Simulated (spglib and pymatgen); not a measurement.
Total pair distribution g(r) of the ideal crystal, all pairs weighted alike, broadened by a Gaussian of σ = 0.08 Å:

```
r (Å) | g(r)
      0.7 |  0.00
      0.8 |  0.02
      0.9 | ### 0.26
      1.0 | ####### 0.62
      1.1 | ### 0.31
      1.2 |  0.03
      1.3 |  0.00
      1.4 | # 0.06
      1.5 | ######### 0.87
      1.6 | ############################## 2.83
      1.7 | ###################### 2.08
      1.8 | #### 0.35
      1.9 | # 0.08
      2.0 | #### 0.37
      2.1 | ##### 0.51
      2.2 | ##### 0.47
      2.3 | ####### 0.67
      2.4 | ####### 0.63
      2.5 | ####### 0.63
      2.6 | ############### 1.45
      2.7 | ################# 1.62
      2.8 | ########## 0.95
      2.9 | ####### 0.69
      3.0 | ######### 0.82
      3.1 | ########### 1.05
      3.2 | ########## 0.94
      3.3 | ############# 1.23
      3.4 | ################# 1.58
      3.5 | ################# 1.57
      3.6 | ############ 1.16
      3.7 | ####### 0.68
      3.8 | ####### 0.70
      3.9 | ######### 0.84
      4.0 | ######### 0.80
      4.1 | ########## 0.90
      4.2 | ############ 1.12
      4.3 | ############# 1.19
      4.4 | ############ 1.09
      4.5 | ############# 1.25
      4.6 | ############## 1.28
      4.7 | ########## 0.97
      4.8 | ######## 0.76
      4.9 | ######### 0.85
      5.0 | ########### 1.03
      5.1 | ########### 1.08
      5.2 | ########### 1.00
      5.3 | ######### 0.89
      5.4 | ######### 0.83
      5.5 | ######### 0.88
      5.6 | ########## 0.97
      5.7 | ############ 1.11
      5.8 | ############ 1.16
      5.9 | ########### 1.08
      6.0 | ########## 0.95
```

Problem. Pick the candidate that matches the pair distribution.
A. CaScSi3HO9, P-1 (No. 2), a = 6.8666 Å, b = 7.1405 Å, c = 7.5864 Å, α = 104.42°, β = 93.61°, γ = 91.84°
B. Ca2Al2SiH2O8, I-42m (No. 121), a = b = 8.8407 Å, c = 8.7743 Å, α = β = γ = 90.00°
C. CaZnSiH2O5, Cc (No. 9), a = 5.1659 Å, b = 16.1007 Å, c = 5.4740 Å, α = γ = 90.00°, β = 103.28°
D. Ca2Ga2SiH2O8, I-4 (No. 82), a = b = 9.0442 Å, c = 9.0204 Å, α = β = γ = 90.00°

Solution. A, CaScSi3HO9, P-1 (No. 2), a = 6.8666 Å, b = 7.1405 Å, c = 7.5864 Å, α = 104.42°, β = 93.61°, γ = 91.84°

Other candidates: Ca2Al2SiH2O8, DFT-relaxed, Materials Project mp-1227593; Ca2Ga2SiH2O8, DFT-relaxed, Materials Project mp-760729; CaZnSiH2O5, DFT-relaxed, Materials Project mp-696853.

The structure is the DFT-relaxed one (GGA, GGA+U or r2SCAN) of Materials Project entry mp-707027. By spglib and pymatgen, symprec 0.01 Å.
